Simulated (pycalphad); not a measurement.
Source of the numbers: pycalphad with the COST 507 light-alloy database (1999); pressure 1 atm. The data set is of 1999 and partly superseded. Kinetics are ignored, which matters at the lower temperatures.

Ti-23.98Ta (wt.%): equilibrium cooling sequence

```
T (K)   phases above  phases below
------  ------------  ------------
2036.0        liquid  bcc + liquid
2001.6  bcc + liquid           bcc
1051.0           bcc     bcc + hcp
```

Changes were sought between steps of 50 K, so a narrower field can be missed.
